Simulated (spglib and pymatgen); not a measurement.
**LaGe2Ir3 in P6/mmm**

Space group P6/mmm (No. 191); a = b = 5.6942 Å, c = 3.8558 Å, α = β = 90.00°, γ = 120.00°

```
atom  site  symmetry       x       y       z
----  ----  --------  ------  ------  ------
La      1a     6/mmm  0.0000  0.0000  0.0000
Ge      2c      -6m2  0.3333  0.6667  0.0000
Ir      3g       mmm  0.5000  0.5000  0.5000
```

Question: Expand the sites to the full conventional cell.

Answer: 6 atoms, in fractional coordinates:

```tsv
atom	x	y	z
La	0.0000	0.0000	0.0000
Ge	0.3333	0.6667	0.0000
Ge	0.6667	0.3333	0.0000
Ir	0.0000	0.5000	0.5000
Ir	0.5000	0.0000	0.5000
Ir	0.5000	0.5000	0.5000
```

Structure: Materials Project mp-1018746, relaxed with DFT. (spglib and pymatgen; tolerance 0.01 Å.)
